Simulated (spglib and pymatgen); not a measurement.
```cif
data_Br12Cs8Li4
_chemical_formula_sum 'Cs8 Li4 Br12'
_space_group_name_H-M_alt 'Cmcm'
_space_group_IT_number 63
_space_group_name_Hall '-C 2c 2'
_cell_length_a 4.44851
_cell_length_b 24.36851
_cell_length_c 8.11882
_cell_angle_alpha 90.000
_cell_angle_beta 90.000
_cell_angle_gamma 90.000
loop_
_atom_site_label
_atom_site_type_symbol
_atom_site_symmetry_multiplicity
_atom_site_Wyckoff_symbol
_atom_site_fract_x
_atom_site_fract_y
_atom_site_fract_z
_atom_site_occupancy
Cs1 Cs 4 c 0.00000 0.50492 0.25000 1
Cs2 Cs 4 c 0.00000 0.32328 0.25000 1
Li1 Li 4 c 0.00000 0.14924 0.25000 1
Br1 Br 8 f 0.00000 0.08808 0.50248 1
Br2 Br 4 c 0.00000 0.70443 0.25000 1
```

Q: With the formal charges Cs +1, Li +1, Br -1, give the electrostatic site potentials and the Ewald energy per formula unit.

A: Ewald energy -22.91 eV per Cs2LiBr3 (-2210 kJ/mol). Potentials: Cs (4c at 0.000, 0.505, 0.250) -6.54 V, Cs (4c at 0.000, 0.323, 0.250) -6.70 V, Li (4c) -9.93 V, Br (8f) 7.48 V, Br (4c) 7.69 V (zero of potential: the cell average). This is the point-charge term alone, without repulsion, polarisation or covalency.

Structure: Materials Project mp-1095674, relaxed with DFT. (spglib and pymatgen; tolerance 0.01 Å.)
